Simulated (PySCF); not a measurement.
Gas-phase reaction: c-Si3H6 + C3H4 (propyne) + H2 ⇌ 3 H2CSiH2

Computed with PySCF (xtb for GFN2) and rigid-rotor harmonic-oscillator thermochemistry at 1 bar. † marks an energy on the PBE0/def2-TZVP geometry and frequencies; other levels use their own. MP2 and CCSD(T) freeze the core. 6-31G* has spherical d functions here. All species are closed-shell singlets. B3LYP is the form with VWN-RPA correlation. c-Si3H6, H2CSiH2: computed as isolated molecules; such fragments, hydroxides, amides, oligomers or adducts are transient or little studied in the gas. MP2 isn't extrapolated to the basis-set limit; its ΔH°(298 K) is 144.6 kJ in def2-SVP and 132.9 kJ in def2-TZVPP. CCSD(T) isn't extrapolated to the basis-set limit; its ΔH°(298 K) is 127.1 kJ in def2-SVP and 123.7 kJ in def2-TZVPP. The harmonic model lacks anharmonicity and excited electronic states, which grow with temperature; levels with a mode under 35 cm⁻¹ are left out.

ΔH° and ΔS° at 298 K: B3LYP/6-31G* 134 kJ, 54 J/K; CCSD(T)/def2-SVP† 127 kJ, 51 J/K; GFN2-xTB 14 kJ, 51 J/K; HF/6-31G* 170 kJ, 58 J/K; MP2/def2-SVP† 145 kJ, 51 J/K; PBE/def2-SVP 148 kJ, 51 J/K.

Task: With the heat capacities included, give log10 K (1 bar) at 600, 800, 1000, 1200, 1600 K from B3LYP/6-31G*, CCSD(T)/def2-SVP†, GFN2-xTB, HF/6-31G*, MP2/def2-SVP†, PBE/def2-SVP.

Result: 
```csv
T (K),B3LYP/6-31G*,CCSD(T)/def2-SVP†,GFN2-xTB,HF/6-31G*,MP2/def2-SVP†,PBE/def2-SVP
600,-9.0,-8.6,1.3,-12.0,-10.2,-10.4
800,-6.3,-6.0,1.5,-8.4,-7.2,-7.3
1000,-4.7,-4.5,1.5,-6.3,-5.4,-5.5
1200,-3.6,-3.5,1.6,-4.9,-4.2,-4.3
1600,-2.3,-2.2,1.6,-3.2,-2.8,-2.8
```
